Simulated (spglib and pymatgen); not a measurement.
A powder of Ba$_{2}$Hg is tetragonal.

Simulated powder pattern, Cu Kα, λ = 1.54184 Å (kinematic, ideal powder, no thermal factors, no anomalous dispersion; the 18 strongest lines at most, above 1 %, up to 2θ = 90°):

```csv
2θ (°),I/Imax (%)
11.52,39
27.36,100
29.89,54
32.13,15
36.14,41
42.77,21
46.71,8.1
47.34,7.6
51.52,35
57.00,17
57.21,22
65.69,11
69.13,7.4
70.42,9.5
71.10,7.7
84.82,8.8
86.67,9.5
89.27,11
```

Task: What lattice and cell parameters give these lines?

Result: Centring I, a = b = 4.2282 Å, c = 15.3609 Å, α = β = γ = 90.00°. Lines: 11.52° (002), 27.36° (103), 29.89° (110), 32.13° (112), 36.14° (105), 42.77° (200), 46.71° (116), 47.34° (008), 51.52° (213), 57.00° (118), 57.21° (215), 65.69° (208), 69.13° (303), 70.42° (310), 71.10° (1 0 11), 84.82° (323), 86.67° (2 1 11), 89.27° (318)+(0 0 14). The structure behind the pattern has space group I4/mmm (No. 139); the lines alone need not fix it.

The structure is the DFT-relaxed one (GGA, GGA+U or r2SCAN) of Materials Project entry mp-8094. Analysis: spglib and pymatgen, 0.01 Å.
